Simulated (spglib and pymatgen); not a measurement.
## HoAlPt: one structure

An unreduced description of a crystal follows.

```yaml
crystal:
  lattice:
    - [-6.85665, 0.00000, 7.70093]
    - [6.85665, -4.38387, 7.70093]
    - [0.00000, 0.00000, 7.70093]
  atoms:
    - { symbol: Al, position: [0.23967, 0.74901, 0.19113] }
    - { symbol: Al, position: [0.95263, 0.24901, 0.47817] }
    - { symbol: Al, position: [0.73967, 0.74901, 0.06383] }
    - { symbol: Al, position: [0.45263, 0.24901, 0.35087] }
    - { symbol: Ho, position: [0.62498, 0.74901, 0.56106] }
    - { symbol: Ho, position: [0.12498, 0.74901, 0.92328] }
    - { symbol: Ho, position: [0.06732, 0.24901, 0.98094] }
    - { symbol: Ho, position: [0.56732, 0.24901, 0.61872] }
    - { symbol: Pt, position: [0.36793, 0.74901, 0.38182] }
    - { symbol: Pt, position: [0.32437, 0.24901, 0.16018] }
    - { symbol: Pt, position: [0.86793, 0.74901, 0.61662] }
    - { symbol: Pt, position: [0.82437, 0.24901, 0.92538] }
```

Question: What is the symmetry of this crystal? Give space group, standard cell and sites.

Answer: Orthorhombic, point group mmm, Pearson symbol oP12; the primitive cell holds 12 atoms. Sites, in one of the equivalent choices of origin:

Space group Pnma (No. 62); a = 6.8567 Å, b = 4.3839 Å, c = 7.7009 Å, α = β = γ = 90.00°

```csv
atom,site,symmetry,x,y,z
Ho,4c,.m.,0.0288,0.2500,0.6811
Al,4c,.m.,0.1435,0.2500,0.0636
Pt,4c,.m.,0.2718,0.2500,0.3826
```

Structure: Materials Project mp-1103032, relaxed with DFT. By spglib and pymatgen, symprec 0.01 Å.
